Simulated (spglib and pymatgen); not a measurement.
Space group P2₁/c (No. 14); a = 5.7182 Å, b = 6.2399 Å, c = 8.6387 Å, α = γ = 90.00°, β = 90.36°

```tsv
atom	site	symmetry	x	y	z
Zn	2d	-1	0.5000	0.0000	0.5000
H	4e	1	0.3016	0.1823	0.1112
H	4e	1	0.0983	0.2794	0.0083
N	4e	1	0.7499	0.1590	0.1988
O	4e	1	0.0713	0.5798	0.2439
O	4e	1	0.5475	0.1310	0.2590
O	4e	1	0.7634	0.2733	0.0746
O	4e	1	0.2680	0.2493	0.0104
```

**Question.** Compute the powder pattern for Fe Kα radiation (λ = 1.93735 Å).

**Answer.** Simulated powder pattern, Fe Kα, λ = 1.93735 Å (kinematic, ideal powder, no thermal factors, no anomalous dispersion; the 30 strongest lines at most, above 1 %, up to 2θ = 90°):

```json
[
 {"2θ (°)": "19.51", "d (Å)": "5.718", "I/Imax (%)": "66", "hkl": "(100)"},
 {"2θ (°)": "22.08", "d (Å)": "5.058", "I/Imax (%)": "100", "hkl": "(011)"},
 {"2θ (°)": "25.92", "d (Å)": "4.319", "I/Imax (%)": "8.7", "hkl": "(002)"},
 {"2θ (°)": "26.57", "d (Å)": "4.216", "I/Imax (%)": "15", "hkl": "(110)"},
 {"2θ (°)": "29.57", "d (Å)": "3.796", "I/Imax (%)": "13", "hkl": "(-1 1 1)"},
 {"2θ (°)": "29.68", "d (Å)": "3.782", "I/Imax (%)": "99", "hkl": "(111)"},
 {"2θ (°)": "31.66", "d (Å)": "3.551", "I/Imax (%)": "18", "hkl": "(012)"},
 {"2θ (°)": "32.55", "d (Å)": "3.457", "I/Imax (%)": "40", "hkl": "(-1 0 2)"},
 {"2θ (°)": "37.37", "d (Å)": "3.024", "I/Imax (%)": "12", "hkl": "(-1 1 2)"},
 {"2θ (°)": "37.55", "d (Å)": "3.010", "I/Imax (%)": "14", "hkl": "(112)"},
 {"2θ (°)": "38.55", "d (Å)": "2.934", "I/Imax (%)": "34", "hkl": "(021)"},
 {"2θ (°)": "41.43", "d (Å)": "2.739", "I/Imax (%)": "11", "hkl": "(120)"},
 {"2θ (°)": "43.49", "d (Å)": "2.615", "I/Imax (%)": "21", "hkl": "(013)"},
 {"2θ (°)": "45.73", "d (Å)": "2.493", "I/Imax (%)": "21", "hkl": "(-2 1 1)"},
 {"2θ (°)": "45.88", "d (Å)": "2.485", "I/Imax (%)": "12", "hkl": "(211)"},
 {"2θ (°)": "47.97", "d (Å)": "2.383", "I/Imax (%)": "27", "hkl": "(-1 1 3)"},
 {"2θ (°)": "49.45", "d (Å)": "2.316", "I/Imax (%)": "9.6", "hkl": "(-1 2 2)"},
 {"2θ (°)": "49.59", "d (Å)": "2.310", "I/Imax (%)": "31", "hkl": "(122)"},
 {"2θ (°)": "51.70", "d (Å)": "2.221", "I/Imax (%)": "6.4", "hkl": "(212)"},
 {"2θ (°)": "53.30", "d (Å)": "2.160", "I/Imax (%)": "25", "hkl": "(004)"},
 {"2θ (°)": "54.49", "d (Å)": "2.116", "I/Imax (%)": "10", "hkl": "(023)"},
 {"2θ (°)": "54.72", "d (Å)": "2.108", "I/Imax (%)": "40", "hkl": "(220)"},
 {"2θ (°)": "57.24", "d (Å)": "2.022", "I/Imax (%)": "6.9", "hkl": "(031)"},
 {"2θ (°)": "61.04", "d (Å)": "1.907", "I/Imax (%)": "11", "hkl": "(-1 3 1)"},
 {"2θ (°)": "61.39", "d (Å)": "1.898", "I/Imax (%)": "14", "hkl": "(-2 2 2)"},
 {"2θ (°)": "61.63", "d (Å)": "1.891", "I/Imax (%)": "11", "hkl": "(222)"},
 {"2θ (°)": "65.88", "d (Å)": "1.781", "I/Imax (%)": "11", "hkl": "(311)"},
 {"2θ (°)": "73.68", "d (Å)": "1.616", "I/Imax (%)": "8.4", "hkl": "(133)"},
 {"2θ (°)": "80.13", "d (Å)": "1.505", "I/Imax (%)": "7.0", "hkl": "(224)+(140)"},
 {"2θ (°)": "82.63", "d (Å)": "1.467", "I/Imax (%)": "14", "hkl": "(042)"}
]
```

The structure is the DFT-relaxed one (GGA, GGA+U or r2SCAN) of Materials Project entry mp-696291. Analysis: spglib and pymatgen, 0.01 Å.
